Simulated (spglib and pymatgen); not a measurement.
An unreduced description of a crystal follows.

```yaml
crystal:
  lattice:
    - [4.98638, 3.46557, 4.79144]
    - [0.35127, -3.84282, -3.94969]
    - [1.58639, 1.74567, -9.27712]
  atoms:
    - { symbol: Cr, position: [0.20564, 0.84786, 0.79647] }
    - { symbol: Cr, position: [0.70564, 0.34786, 0.29647] }
    - { symbol: Cr, position: [0.70564, 0.84786, 0.79647] }
    - { symbol: Cr, position: [0.20564, 0.34786, 0.29647] }
    - { symbol: O, position: [0.81162, 0.15244, 0.54647] }
    - { symbol: O, position: [0.90216, 0.30139, 0.23855] }
    - { symbol: O, position: [0.09966, 0.94048, 0.54647] }
    - { symbol: O, position: [0.40216, 0.78737, 0.35439] }
    - { symbol: O, position: [0.90216, 0.68555, 0.85439] }
    - { symbol: O, position: [0.00912, 0.90835, 0.23855] }
    - { symbol: O, position: [0.31162, 0.75524, 0.04647] }
    - { symbol: O, position: [0.50912, 0.39433, 0.35439] }
    - { symbol: O, position: [0.59966, 0.54328, 0.04647] }
    - { symbol: O, position: [0.00912, 0.29251, 0.85439] }
    - { symbol: O, position: [0.50912, 0.01017, 0.73855] }
    - { symbol: O, position: [0.40216, 0.40321, 0.73855] }
    - { symbol: Tl, position: [0.19123, 0.03741, 0.04647] }
    - { symbol: Tl, position: [0.22005, 0.65831, 0.54647] }
    - { symbol: Tl, position: [0.72005, 0.06623, 0.04647] }
    - { symbol: Tl, position: [0.69123, 0.62949, 0.54647] }
```

**Question.** What is the symmetry of this crystal? Give space group, standard cell and sites.

**Answer.** Orthorhombic, point group mmm, Pearson symbol oP20; the primitive cell holds 20 atoms. Sites, in one of the equivalent choices of origin:

Space group Pnma (No. 62); a = 5.5218 Å, b = 7.8191 Å, c = 5.4168 Å, α = 90.00°, β = 90.00°, γ = 90.00°

```csv
atom,site,symmetry,x,y,z
Cr,4b,-1,0.0000,0.0000,0.5000
Tl,4c,.m.,0.0460,0.2500,0.9856
O,4c,.m.,0.4486,0.2500,0.1060
O,8d,1,0.1991,0.5579,0.1965
```

Structure: Materials Project mp-1105306, relaxed with DFT. (spglib and pymatgen; tolerance 0.01 Å.)
